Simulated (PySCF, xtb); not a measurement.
BHN, SMILES [B]=N (connectivity only; charge and spin as stated), charge +1, multiplicity 1.

GFN2-xTB run with xtb at its own geometry gives an orbital gap of 2.20 eV.

Coordinates come from a ωB97X-D3(BJ)/def2-TZVPD optimisation. The spin state was assumed, not searched. The isomer is the one that the SMILES or the coordinates give; other isomers of the formula were not compared.

Task: What does PBE/def2-TZVPD (PySCF) give? (The exact figures need the calculation; the answer reports its results.)

Result: gap 0.39 eV (levels -15.92 and -15.53 eV).
